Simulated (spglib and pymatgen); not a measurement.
**TiRh₃ structure problem**

```
CELL_PARAMETERS angstrom
      3.82597     0.00000     0.00000
      0.00000     3.82597     0.00000
      0.00000     0.00000     3.82597
ATOMIC_POSITIONS crystal
  Ti 0.00000 0.00000 0.00000
  Rh 0.50000 0.50000 0.00000
  Rh 0.00000 0.50000 0.50000
  Rh 0.50000 0.00000 0.50000
```

Q: Compute the reciprocal basis b1, b2, b3 (a_i·b_j = 2π δ_ij).

A: rows in 1/Å:
```
1.6422  0.0000  0.0000
0.0000  1.6422  0.0000
0.0000  0.0000  1.6422
```

Zone volume 4.429 Å⁻³.

Q: Reduce the Γ-centred 9×9×9 Monkhorst–Pack mesh by symmetry and time reversal: how many points are left?

A: 35 of 729.

Q: Give a standard band path and its points in this reciprocal basis.

A: This is not unique; one that fits is the path of Hinuma et al. (seekpath, lattice type cP2): Γ–X, X–M, M–Γ, Γ–R, R–X, R–M.

```tsv
point	k1	k2	k3
Γ	0.0000	0.0000	0.0000
X	0.0000	0.5000	0.0000
M	0.5000	0.5000	0.0000
R	0.5000	0.5000	0.5000
```

The structure is the DFT-relaxed one (GGA, GGA+U or r2SCAN) of Materials Project entry mp-1152. By spglib and pymatgen, symprec 0.01 Å.
